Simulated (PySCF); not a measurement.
Gas-phase reaction: 4 SiCl₃F ⇌ 3 SiCl₂ + SiF₄ + 6 Cl

Computed with PySCF (xtb for GFN2) and rigid-rotor harmonic-oscillator thermochemistry at 1 bar. † marks an energy on the PBE0/def2-TZVP geometry and frequencies; other levels use their own. MP2 and CCSD(T) freeze the core. Open shells (unrestricted): Cl (multiplicity 2, electronic degeneracy 6); the rest are closed-shell singlets. GFN2 has no spin-polarisation term. Spin-orbit splitting is ignored; it lowers the true energy and changes the entropy of Cl. MP2 isn't extrapolated to the basis-set limit; its ΔH°(298 K) is 2127.8 kJ in def2-SVP and 2295.5 kJ in def2-TZVPP. CCSD(T) isn't extrapolated to the basis-set limit; its ΔH°(298 K) is 1986.9 kJ in def2-SVP and 2131.1 kJ in def2-TZVPP. The harmonic model lacks anharmonicity and excited electronic states, which grow with temperature; levels with a mode under 35 cm⁻¹ are left out.

ΔH° and ΔS° at 298 K: CCSD(T)/def2-SVP† 1987 kJ, 813 J/K; CCSD(T)/def2-TZVPP† 2131 kJ, 813 J/K; GFN2-xTB 1911 kJ, 786 J/K; MP2/def2-SVP† 2128 kJ, 813 J/K.

### Question
With the heat capacities included, give log10 K (1 bar) at 500, 1000, 1200, 1800, 2000 K from CCSD(T)/def2-SVP†, CCSD(T)/def2-TZVPP†, GFN2-xTB, MP2/def2-SVP†.

### Answer
```tsv
T (K)	CCSD(T)/def2-SVP†	CCSD(T)/def2-TZVPP†	GFN2-xTB	MP2/def2-SVP†
500	-165.1	-180.2	-158.6	-179.8
1000	-61.5	-69.1	-59.1	-68.9
1200	-44.3	-50.6	-42.6	-50.5
1800	-15.8	-20.0	-15.2	-19.9
2000	-10.1	-13.9	-9.8	-13.8
```
